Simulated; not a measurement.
## Stack of 2H-HfCl2 under Hf2CO2 MXene, upper layer turned by 180° in a perpendicular field

What dipole does a perpendicular field induce in the stack of 2H-HfCl2 under Hf2CO2 MXene, upper layer turned by 180°? A positive field points along +c.

Main program and level: unnamed code; plane-wave DFT, PBE-D3(BJ), built-in PAW.

## Step 1: Set-up

The cell holds 8 atoms: 2 Cl, 3 Hf, 2 O and 1 C. Cell: a = 3.425 Å, b = 3.425 Å, c = 53.961 Å, α = 90.0°, β = 90.0°, γ = 120.0°. Regions: layer 1: 2H-HfCl2, 3 atoms (2 Cl and 1 Hf); layer 2: Hf2CO2 MXene, 5 atoms (2 O, 2 Hf and 1 C). Vacuum lies along c.

As a file:

```cif
data_structure
_symmetry_space_group_name_H-M 'P 1'
_symmetry_Int_Tables_number 1
_cell_length_a 3.4248
_cell_length_b 3.4248
_cell_length_c 53.9614
_cell_angle_alpha 90.000
_cell_angle_beta 90.000
_cell_angle_gamma 120.000
_cell_volume 548.15
loop_
_atom_site_label
_atom_site_type_symbol
_atom_site_fract_x
_atom_site_fract_y
_atom_site_fract_z
_atom_site_occupancy
Cl1 Cl 0.33333 0.66667 0.39380 1
Hf2 Hf 0.00000 0.00000 0.42631 1
Cl3 Cl 0.33333 0.66667 0.45882 1
O4 O 0.00000 0.00000 0.51441 1
Hf5 Hf 0.66667 0.33333 0.53626 1
C6 C 0.33333 0.66667 0.56031 1
Hf7 Hf 0.00000 0.00000 0.58436 1
O8 O 0.66667 0.33333 0.60620 1
```

## Step 2: Relaxation

The starting cell is a guess, so the in-plane lattice and the atoms are relaxed first, with the slab cut off from its images along the normal.

Input file input.yaml:

```yaml
crystal:
  lattice:
    - [3.42485, 0.0, 0.0]
    - [-1.712425, 2.9660071042, 0.0]
    - [0.0, 0.0, 53.9614002536]
  atoms:
    - { symbol: Cl, position: [0.3333333333, 0.6666666667, 0.3938000108] }
    - { symbol: Hf, position: [0.0, 0.0, 0.4263089286] }
    - { symbol: Cl, position: [0.3333333333, 0.6666666667, 0.4588178465] }
    - { symbol: O, position: [0.0, 0.0, 0.5144131421] }
    - { symbol: Hf, position: [0.6666666667, 0.3333333333, 0.5362569346] }
    - { symbol: C, position: [0.3333333333, 0.6666666667, 0.5603065657] }
    - { symbol: Hf, position: [0.0, 0.0, 0.5843561969] }
    - { symbol: O, position: [0.6666666667, 0.3333333333, 0.6061999892] }
  periodic: [true, true, false]
kpoints:
  mp_grid: { grid: [12, 12, 1] }
hamiltonian:
  xc: pbe
  dispersion: d3bj
scf:
  occupations: { method: fermi_dirac, width: 0.05 }
  convergence: { dr2_threshold: 1.0e-09 }
relax:
  f_tol: 0.004
  max_steps: 90
  cell: {}
output:
  write_potential: true
  write_density: true
  volumetric_format: npy
```

Launch:

```bash
dft run input.yaml --threads 2 --pin off --max-ram 3072MiB --backend cpu --events-out ev --progress --plain --runs-dir out
```

Numbers of over 12 decimals in the logs are rounded to 6 here.

What it wrote:

```text
Warning: relax.cell: scf.convergence.dr2_threshold = 1e-9 eV is looser than the 1.73689625524e-10 eV advised for a relaxation that steers and ends on the stress (1e-10 eV for each atom of the cell: 8, times the square of relax.cell.stress_2d_tol = 0.05 N/m over 21.5 Å (the atoms' height at the walk's start and 5 Å past either face), 2.330e-2 GPa, over a crystal's default 0.05). What an SCF threshold leaves in a stress goes as its square root, and in the free energy as the threshold itself, and one threshold admits the most on a small cell: [figures from the program's tests cut] Set scf.convergence.dr2_threshold to 1.73689625524e-10 eV or tighter. [rest of the remark cut]
Engine: dft, x86_64-unknown-linux-gnu
Pseudopotentials: kind: paw
Pseudopotential: Cl, paw, valence charge 7, recommended cutoff 420 eV (normal), Cl.paw
Pseudopotential: Hf, paw, valence charge 26, recommended cutoff 420 eV (normal), Hf.paw
Pseudopotential: O, paw, valence charge 6, recommended cutoff 420 eV (normal), O.paw
Pseudopotential: C, paw, valence charge 4, recommended cutoff 420 eV (normal), C.paw
Functional definition: PBE
  parameter kappa = 0.804
  parameter beta = 0.066725
  exchange = pbe_x(kappa = kappa, mu = beta*pi^2/3)
  correlation = pbe_c(beta = beta)
Crystal: 8 atoms, lattice volume = 548.147 Å³
Basis set: ecut = 420 eV, 10681 PW (Γ), exchange–correlation on 48×48×750 points (8 copies of the dense FFT grid, shifted against one another)
Bands: 65, of which v1, the nominal top of the filled ones, is band 54 counted from 1 (53 counted from 0)
Symmetry: 6 space group operations
Space group: P3m1 (ITA 156), of the structure as read, at distance tolerance 8.2e-5 Å
k-points: 19 of 144 (time reversal used)
Non-local potential: Cl, projectors of the file, l = 0: 2, l = 1: 2, l = 2: 2
Non-local potential: Hf, projectors of the file, l = 0: 3, l = 1: 2, l = 2: 2, l = 3: 3
Non-local potential: O, projectors of the file, l = 0: 2, l = 1: 2, l = 2: 1
Non-local potential: C, projectors of the file, l = 0: 2, l = 1: 2, l = 2: 1
PAW form: soft (Blöchl's): semilocal exchange-correlation on the pseudo side does not see the compensation charge
PAW one-centre angular grid: Cl, 110 points (default); XC on 64 Gauss nodes
PAW one-centre angular grid: Hf, 590 points (default); XC on 64 Gauss nodes
PAW one-centre angular grid: O, 110 points (default); XC on 64 Gauss nodes
PAW one-centre angular grid: C, 110 points (default); XC on 64 Gauss nodes
Initial density: superposition of atomic densities (neutral atoms: chi_scale 0, normalization atom), corrected by the library's trained network
Initial wavefunctions: pseudopotential atomic-orbital guess
Functional: x = pbe(κ = 0.804, μ = 0.219515), c = pbe(β = 0.066725)
SCF iter   1: F=—  HF=-50719.957108 eV  |F-HF|=—  |Δ(HF+E_count)|=         —  Δρ=3.06e-3  dr2=3.48e-1  ethr=1.77e-3  ⟨swp⟩=11.6  Hψ=7080  notcnv=0  defer=17
preconditioner: auto → LDOS  [insulator: Δε(μ)=0.207 eV  Ē_g=12.747 eV  σ=0.050 eV  W_gap=0.63  n_scr=34 (ndim 8)  ℏωp=14.5 eV  f_vac=0.738  D(μ)=0.60/eV (n_scr^D=6)  ε∞_Penn≈2.3  β→1.0]
SCF iter   2: F=—  HF=-50719.976322 eV  |F-HF|=—  |Δ(HF+E_count)|=   1.92e-2  Δρ=4.43e-3  dr2=4.17e-1  ethr=3.22e-4  ⟨swp⟩=4.0  Hψ=2463  notcnv=0  defer=72
SCF iter   3: F=—  HF=-50719.939371 eV  |F-HF|=—  |Δ(HF+E_count)|=   3.70e-2  Δρ=7.56e-4  dr2=1.04e-2  ethr=3.22e-4  ⟨swp⟩=2.7  Hψ=1782  notcnv=0  defer=72
SCF iter   4: F=—  HF=-50719.938760 eV  |F-HF|=—  |Δ(HF+E_count)|=   6.11e-4  Δρ=3.70e-4  dr2=2.41e-3  ethr=9.60e-6  ⟨swp⟩=3.3  Hψ=2997  notcnv=0  defer=73
SCF iter   5: F=—  HF=-50719.938558 eV  |F-HF|=—  |Δ(HF+E_count)|=   2.02e-4  Δρ=1.02e-4  dr2=5.35e-5  ethr=2.23e-6  ⟨swp⟩=3.1  Hψ=1954  notcnv=0  defer=73
SCF iter   6: F=—  HF=-50719.938617 eV  |F-HF|=—  |Δ(HF+E_count)|=   5.95e-5  Δρ=6.23e-5  dr2=2.27e-5  ethr=4.96e-8  ⟨swp⟩=3.7  Hψ=3043  notcnv=0  defer=73
SCF iter   7: F=—  HF=-50719.938615 eV  |F-HF|=—  |Δ(HF+E_count)|=   1.89e-6  Δρ=1.84e-5  dr2=1.67e-6  ethr=2.10e-8  ⟨swp⟩=2.9  Hψ=2551  notcnv=0  defer=73
SCF iter   8: F=—  HF=-50719.938279 eV  |F-HF|=—  |Δ(HF+E_count)|=   3.36e-4  Δρ=6.62e-6  dr2=2.23e-7  ethr=1.55e-9  ⟨swp⟩=3.5  Hψ=2525  notcnv=0  defer=73
SCF iter   9: F=—  HF=-50719.938280 eV  |F-HF|=—  |Δ(HF+E_count)|=   6.65e-7  Δρ=2.62e-6  dr2=2.88e-8  ethr=2.06e-10  ⟨swp⟩=3.2  Hψ=2743  notcnv=0  defer=73
SCF iter  10: F=—  HF=-50719.938280 eV  |F-HF|=—  |Δ(HF+E_count)|=   6.93e-8  Δρ=1.14e-6  dr2=8.43e-9  ethr=2.67e-11  ⟨swp⟩=3.3  Hψ=2907  notcnv=0  defer=73
SCF iter  11: F=-50719.938280 eV  HF=-50719.938280 eV  |F-HF|=1.76e-8  |Δ(HF+E_count)|=   3.00e-8  Δρ=3.57e-7  dr2=4.86e-10  ethr=1.00e-12  ⟨swp⟩=10.4  Hψ=11746  notcnv=0
SCF 1 converged in 11 iterations: F = -50719.938280 eV  dr2 = 4.86e-10
  greatest PAW one-centre occupation: 0.999 electrons in one spin orbital (limit 2), on the Hf atom at site 6 (counted from 0), in its partial waves of l = 0
relax step   1: F+E_penalty+E_count = -50719.93827991 eV  Δ(F+E_penalty+E_count) = +0.000e0 eV  max|allowed force component| = 4.056e0 eV/Å  Δτ_max = 0.0000 Å  P = -24.282 N/m  Ω = 548.147 Å³  fix = [c, alpha, beta]  reactions: c +0.000 N/m  (11 SCF iters, accepted)
Crystal: 8 atoms, lattice volume = 518.781 Å³
Basis set: ecut = 420 eV, 10297 PW (Γ), exchange–correlation on 48×48×750 points (8 copies of the dense FFT grid, shifted against one another)
Initial density: handed on by an earlier stage of this run
Initial wavefunctions: those handed on with the density
iter 1 solved again at ethr=1.74e-3 eV; its pass at ethr=3.10e-3 eV (dr2=1.88e0 eV) is discarded
SCF iter   1: F=—  HF=-50721.711826 eV  |F-HF|=—  |Δ(HF+E_count)|=         —  Δρ=1.28e-2  dr2=1.91e0  ethr=1.74e-3  ⟨swp⟩=2.3  Hψ=8120  notcnv=0
preconditioner: auto → Resta (q_TF=auto, 2.100 Å⁻¹)  ε∞=1.9  [insulator: Δε(μ)=1.126 eV  Ē_g=16.951 eV  σ=0.050 eV  W_gap=1.00  n_scr=36 (ndim 8)  ℏωp=16.5 eV  f_vac=0.735  D(μ)=0.00/eV (n_scr^D=0)  ε∞_Penn≈1.9  vacuum switching on, ρ_ref=2.1e-2 e/Å³]
SCF iter   2: F=—  HF=-50721.266972 eV  |F-HF|=—  |Δ(HF+E_count)|=   4.45e-1  Δρ=6.51e-3  dr2=8.59e-1  ethr=1.74e-3  ⟨swp⟩=6.9  Hψ=3555  notcnv=0  defer=20
preconditioner: auto → LDOS  [insulator: Δε(μ)=0.233 eV  Ē_g=13.167 eV  σ=0.050 eV  W_gap=0.66  n_scr=36 (ndim 8)  ℏωp=14.9 eV  f_vac=0.737  D(μ)=0.56/eV (n_scr^D=6)  ε∞_Penn≈2.3  β→1.0]
SCF iter   3: F=—  HF=-50721.188244 eV  |F-HF|=—  |Δ(HF+E_count)|=   7.87e-2  Δρ=3.32e-3  dr2=1.19e-1  ethr=7.96e-4  ⟨swp⟩=5.4  Hψ=2566  notcnv=0  defer=43
[...]
relax step   8: F+E_penalty+E_count = -50721.61259983 eV  Δ(F+E_penalty+E_count) = -3.892e-5 eV  max|allowed force component| = 7.814e-3 eV/Å  Δτ_max = 0.0049 Å  P = +0.034 N/m  Ω = 500.800 Å³  energy of the carried Pulay correction = +1.802e-2 eV  fix = [c, alpha, beta]  reactions: c +0.000 N/m  (8 SCF iters, accepted)
relax step   9: F+E_penalty+E_count = -50721.61259892 eV  Δ(F+E_penalty+E_count) = +9.127e-7 eV  max|allowed force component| = 1.299e-3 eV/Å  Δτ_max = 0.0017 Å  P = -0.000 N/m  Ω = 500.818 Å³  energy of the carried Pulay correction = +1.801e-2 eV  fix = [c, alpha, beta]  reactions: c -0.000 N/m  (7 SCF iters, accepted)
relax step  10: F+E_penalty+E_count = -50721.60076639 eV  Δ(F+E_penalty+E_count) = +1.183e-2 eV  max|allowed force component| = 3.135e-3 eV/Å  Δτ_max = 0.0000 Å  P = -0.220 N/m  Ω = 500.818 Å³  fix = [c, alpha, beta]  reactions: c -0.000 N/m  stress off target by 2.20e-1 N/m on what of the cell is left free  SCF on the basis re-selected at this cell (its energy is not comparable with the rows above)  (8 SCF iters)
relax step  11: F+E_penalty+E_count = -50721.60101460 eV  Δ(F+E_penalty+E_count) = -2.482e-4 eV  max|allowed force component| = 2.367e-2 eV/Å  Δτ_max = 0.0023 Å  P = +0.012 N/m  Ω = 500.352 Å³  energy of the carried Pulay correction = +2.058e-4 eV  fix = [c, alpha, beta]  reactions: c +0.000 N/m  (8 SCF iters, accepted)
relax step  12: F+E_penalty+E_count = -50721.60102070 eV  Δ(F+E_penalty+E_count) = -6.102e-6 eV  max|allowed force component| = 4.596e-3 eV/Å  Δτ_max = 0.0010 Å  P = -0.006 N/m  Ω = 500.374 Å³  energy of the carried Pulay correction = +1.959e-4 eV  fix = [c, alpha, beta]  reactions: c -0.000 N/m  (7 SCF iters, accepted)
relax step  13: F+E_penalty+E_count = -50721.60102749 eV  Δ(F+E_penalty+E_count) = -6.792e-6 eV  max|allowed force component| = 1.397e-3 eV/Å  Δτ_max = 0.0003 Å  P = -0.001 N/m  Ω = 500.360 Å³  energy of the carried Pulay correction = +2.021e-4 eV  fix = [c, alpha, beta]  reactions: c -0.000 N/m  (5 SCF iters, accepted)
iter 1 solved again at ethr=2.65e-7 eV; its pass at ethr=3.10e-3 eV (dr2=2.86e-4 eV) is discarded
SCF iter   1: F=—  HF=-50721.601114 eV  |F-HF|=—  |Δ(HF+E_count)|=         —  Δρ=3.50e-6  dr2=1.50e-8  ethr=2.65e-7  ⟨swp⟩=6.7  Hψ=13400  notcnv=0
eigensolver tolerance schedule: the retry pair's looser diagonalisation over-reported the residual by 19048.52 of it (diagonalisation noise at an unbounded share of the residual, at the tolerance the schedule requests for it); recorded, not acted on — ethr = c·dr2/N_el stays at c = 1.0e-1
SCF iter   2: F=—  HF=-50721.600774 eV  |F-HF|=—  |Δ(HF+E_count)|=   3.40e-4  Δρ=2.21e-6  dr2=3.77e-8  ethr=1.39e-11  ⟨swp⟩=7.2  Hψ=6400  notcnv=0
SCF iter   3: F=—  HF=-50721.600774 eV  |F-HF|=—  |Δ(HF+E_count)|=   1.16e-8  Δρ=9.97e-7  dr2=1.11e-8  ethr=1.39e-11  ⟨swp⟩=3.5  Hψ=2674  notcnv=0
SCF iter   4: F=—  HF=-50721.600774 eV  |F-HF|=—  |Δ(HF+E_count)|=  8.73e-10  Δρ=4.66e-7  dr2=2.72e-9  ethr=1.03e-11  ⟨swp⟩=2.9  Hψ=2179  notcnv=0
SCF iter   5: F=-50721.600774 eV  HF=-50721.600774 eV  |F-HF|=4.37e-10  |Δ(HF+E_count)|=  4.15e-10  Δρ=2.46e-7  dr2=4.16e-10  ethr=1.00e-12  ⟨swp⟩=16.3  Hψ=13376  notcnv=0
SCF 14 converged in 5 iterations: F = -50721.600774 eV  dr2 = 4.16e-10
relax step  14: F+E_penalty+E_count = -50721.60077431 eV  Δ(F+E_penalty+E_count) = +2.532e-4 eV  max|allowed force component| = 1.400e-3 eV/Å  Δτ_max = 0.0000 Å  P = -0.004 N/m  Ω = 500.360 Å³  fix = [c, alpha, beta]  reactions: c -0.000 N/m  stress off target by 4.33e-3 N/m on what of the cell is left free  SCF on the basis re-selected at this cell (its energy is not comparable with the rows above)  (5 SCF iters)
basis re-selected at this cell: Δ(F+E_penalty+E_count) = +2.532e-4 eV, ΔP = -0.003 N/m vs the last step (what re-selecting the basis moved, of the pressure what is left beyond the Pulay correction that the steps carried, after the strain that the cell walked since its last selection, with what the two solves' SCF thresholds leave and, on support functions, any second-order correction that the steps lacked; it is no m [...]
WARN: The output density's exchange-correlation potential varies sharply where the density is thin. Do not read a vacuum level from v_tot or v_xc, or from such a field of the output density. On a cell that repeats whose density bears no net charge and no dipole along the vacuum's axis use v_es (v_loc + v_h of the components); under efield.dipole_correction with no amplitude use v_es + v_field, which holds any externa [...]
SCF converged after 5 iterations
Free energy (F): -50721.600774 eV
Harris-Foulkes:  -50721.600774 eV  (|F-HF|=4.37e-10)
Internal energy: -50721.596582 eV  (E = F + TS)
E sigma→0 (E₀):  -50721.598678 eV
Entropy (-TS):   -0.004193 eV (-0.524 meV/atom)
Fermi energy:    -4.109304 eV
--- Per-component energies (eV) ---
  E_band       = -2237.779937
  E_kinetic    = 2030.403068
  E_local      = -1083245.450638  (includes V_loc(G=0)·N_el)
  E_nonlocal   = -3551.747135
  E_hartree    = 539809.396656
  E_xc         = -1311.130081
  E_vxc        = -1292.405364  (∫ρ·V_xc dr)
  E_paw        = -22514.655155  (= ΣΔE_a)
  E_vpaw       = 4202.615841  (= ΣTr[D̂ρ^β])
  E_aug_tail   = 0.005079  (compensation charges beyond the density's cutoff)
  E_ewald      = 518063.447744
  E_disp       = -1.866120  (pairwise vdW)
  E_smearing   = -0.004193  (= −TS)
  E_closure    = 0.000000  (closes the sum)
  Σ components = -50721.600774   (vs F -50721.600774, Δ=0.00e0)
--- Forces (eV/Å), atoms counted from 1 ---
  atom   1  Cl     0.00000000    -0.00000000     0.00024269
  atom   2  Hf     0.00000000     0.00000000     0.00015454
  atom   3  Cl     0.00000000    -0.00000000    -0.00038591
  atom   4  O      0.00000000    -0.00000000    -0.00066376
  atom   5  Hf     0.00000000    -0.00000000     0.00123497
  atom   6  C     -0.00000000     0.00000000    -0.00140034
  atom   7  Hf     0.00000000     0.00000000     0.00090798
  atom   8  O      0.00000000     0.00000000    -0.00009211
  max |Σ_I F_I| component: 1.94e-6 eV/Å
--- 2D stress c σ (N/m, compression-positive) ---
       -0.004334      -0.000000       0.000000
        0.000000      -0.004334       0.000000
        0.000000       0.000000      -0.000000
  P = ½ c Tr σ = -0.0043 N/m
--- Band table (eV; the first three rows and the last of 19) ---
  k-point 0: bands = [... 50 lower, -6.3950, -5.0590, -5.0590, -5.0497, -2.7993, -2.7993, -2.6670, -2.6670, ... 7 higher]
  k-point 1: bands = [... 50 lower, -6.2457, -5.6469, -5.3116, -5.0161, -2.8609, -2.8247, -2.5547, -2.4828, ... 7 higher]
  k-point 2: bands = [... 50 lower, -6.7348, -6.0414, -5.7602, -5.0057, -3.2379, -3.0122, -2.1971, -1.9053, ... 7 higher]
  k-point 18: bands = [... 50 lower, -7.4916, -7.4826, -7.4376, -4.0399, -2.4387, -1.8752, -1.4596, -1.3634, ... 7 higher]
  the weakly bound empty levels are not read free of the cell's end (no_gap_told)
--- Relaxed structure (12 steps of the walk, 12 accepted, 2 SCFs on fresh bases) ---
  F+E_penalty+E_count = -50721.60077431 eV   max|allowed force component| = 1.400e-3 eV/Å   (the final SCF, on the basis selected at the relaxed cell)
  cell:  # Å, volume = 500.3602 Å³
    - [3.272159, 0, 0]
    - [-1.636080, 2.833773, 0]
    - [0, 0, 53.9614002536]
  atoms:
    - { symbol: Cl, position: [0.333333, 0.666667, 0.397784] }
    - { symbol: Hf, position: [-1.850371707681669e-17, -3.2381504885438947e-17, 0.430314] }
    - { symbol: Cl, position: [0.333333, 0.666667, 0.462633] }
    - { symbol: O, position: [-1.850371707681664e-17, -3.238150488543893e-17, 0.515095] }
    - { symbol: Hf, position: [0.666667, 0.333333, 0.532581] }
    - { symbol: C, position: [0.333333, 0.666667, 0.557914] }
    - { symbol: Hf, position: [-1.8503717076816638e-17, -3.238150488543892e-17, 0.583414] }
    - { symbol: O, position: [0.666667, 0.333333, 0.600724] }
```

Wall time 18 min (2 threads of Intel Xeon at 2.50GHz (Skylake/Cascade Lake), shared host); peak memory 1.1 GiB.

Step by step:

```
step  energy less that of the first step (eV)  largest force component (eV/Å)  volume (Å³)
   1                                   0.0000                          4.0557       548.15
   2                                  -1.2289                          3.4305       518.78
   3                                  -1.6620                          0.0535       505.21
   4                                  -1.6633                          0.0505       504.75
   5                                  -1.6727                          0.0865       500.72
   6                                  -1.6729                          0.0761       500.79
   7                                  -1.6743                          0.0188       500.80
   8                                  -1.6743                          0.0078       500.80
   9                                  -1.6743                          0.0013       500.82
 10*                                  -1.6625                          0.0031       500.82
  11                                  -1.6627                          0.0237       500.35
  12                                  -1.6627                          0.0046       500.37
  13                                  -1.6627                          0.0014       500.36
 14*                                  -1.6625                          0.0014       500.36
```

Relaxation steps marked * repeat the geometry before them on a plane-wave basis chosen anew for their cell, so energy and pressure can jump there.

Forces are held to the 6 operations that the run works with; a distortion that breaks them can't arise in this run.

```
cell as run  before  after  change
      a (Å)   3.425  3.272  -4.5 %
      b (Å)   3.425  3.272  -4.5 %
```

The atoms that moved most (Å, along periodic axes as changes of fractional coordinates times the final cell, across vacuum about the mean position):

```
atom     dx     dy      dz  length
  O8  0.000  0.000  -0.295   0.295
 Hf2  0.000  0.000   0.216   0.216
 Cl1  0.000  0.000   0.215   0.215
 Cl3  0.000  0.000   0.206   0.206
 Hf5  0.000  0.000  -0.198   0.198
  C6  0.000  0.000  -0.129   0.129
 Hf7  0.000  0.000  -0.051   0.051
  O4  0.000  0.000   0.037   0.037
```

Numbers from this step:

| Item | Value |
| --- | --- |
| energy at zero smearing | -50721.5987 eV |

The lattice constant a goes from 3.425 to 3.272 Å.

(Part 1 of 3 ends here.)

[Logs are printed without paths, hosts, clocks, repeated set-up lines and the standing remarks that a program may print on its own settings, such as how far it seeks lower states.]

[Hosts, paths, dates, database ids (printed as entryN), source tags and the programs' standing remarks are cut or masked in the printed files.]

[Maps of the electrostatic potential energy from the program leave out the sawtooth potential of an applied field or a dipole correction, so their vacuum need not be flat; planar profiles and work functions include it.]
